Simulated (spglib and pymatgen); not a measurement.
**Nd2Si4Ru3Rh in P-4m2**

Space group P-4m2 (No. 115); a = b = 4.1861 Å, c = 9.9492 Å, α = β = γ = 90.00°

| atom | site | symmetry | x | y | z |
|---|---|---|---|---|---|
| Nd | 2g | 2mm. | 0.0000 | 0.5000 | 0.2521 |
| Si | 2g | 2mm. | 0.5000 | 0.0000 | 0.1195 |
| Si | 2g | 2mm. | 0.5000 | 0.0000 | 0.3849 |
| Ru | 1d | -4m2 | 0.0000 | 0.0000 | 0.5000 |
| Ru | 1a | -4m2 | 0.0000 | 0.0000 | 0.0000 |
| Ru | 1c | -4m2 | 0.5000 | 0.5000 | 0.5000 |
| Rh | 1b | -4m2 | 0.5000 | 0.5000 | 0.0000 |

Expand the sites to the full conventional cell.

10 atoms, in fractional coordinates:

```
atom       x       y       z
----  ------  ------  ------
Nd    0.0000  0.5000  0.2521
Nd    0.5000  0.0000  0.7479
Si    0.0000  0.5000  0.8805
Si    0.5000  0.0000  0.1195
Si    0.0000  0.5000  0.6151
Si    0.5000  0.0000  0.3849
Ru    0.0000  0.0000  0.5000
Ru    0.0000  0.0000  0.0000
Ru    0.5000  0.5000  0.5000
Rh    0.5000  0.5000  0.0000
```

Structure: Materials Project mp-1220305, relaxed with DFT. By spglib and pymatgen, symprec 0.01 Å.
